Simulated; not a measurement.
## Convergence test for TiBiO3 (P1, 10 atoms in the cell)

```
CELL_PARAMETERS angstrom
      5.74021     0.00000     0.00000
     -2.87010     4.97117     0.00000
      0.00000     0.00000     4.90416
ATOMIC_POSITIONS crystal
  Bi 0.35038 0.66482 0.73023
  Bi 0.64814 0.32513 0.24839
  Ti 0.99360 0.99638 0.00689
  Ti 0.00070 0.00114 0.48540
  O  0.15384 0.29532 0.26812
  O  0.72210 0.87177 0.23420
  O  0.13512 0.84319 0.25847
  O  0.85525 0.70805 0.74748
  O  0.27315 0.13619 0.77556
  O  0.86772 0.15801 0.74527
```

Computed with PBEsol, default PAW files made with PBE (plane waves).

The starting cell was generated: these elements placed on a structure prototype, without a prior relaxation; it need not be a known phase or ordering of this composition. Its atoms were displaced at random. Spin polarisation is off, so a magnetic state, if there is one, cannot be reached. In the base run, with a pressure of about 12 GPa the cell is away from its equilibrium volume at this level. In the base run, forces exceed 1 eV/Å. The program's pressure includes its estimate of the finite-basis (Pulay) stress.

Held fixed: basis.ecutwfc = 420 eV; kpoints.mp_grid.grid = 4 4 4; kpoints.mp_grid.shift = 0.5 0.5 0.5; hamiltonian.xc = pbesol; hamiltonian.pseudopotentials = {kind: paw} (the program's default PAW files); scf.occupations.method = cold; scf.occupations.width = 0.1 eV.

ΔF is the free energy per atom less that of the last row (16).

```tsv
basis.ecutrho_ratio	ΔF (meV/atom)	pressure (GPa)	largest force (eV/Å)
2	-2.9	12.50	5.229
3	0.08	12.07	5.229
4	0.00	12.08	5.229
5	0.00	12.08	5.229
6	0.00	12.08	5.229
8	0.00	12.08	5.229
10	0.00	12.08	5.229
12	0.00	12.08	5.229
16	0.00	12.08	5.229
```

Pressure within 0.2 GPa of the last row: from basis.ecutrho_ratio = 3 on; the one before it is off by 0.43 GPa. The value it settles on is 12.1 GPa at this level of theory and with the other settings as held.

Largest force within 0.02 eV/Å of the last row: from basis.ecutrho_ratio = 2 on, the coarsest one. The value it settles on is 5.229 eV/Å at this level of theory and with the other settings as held.

Keys are those of the program.
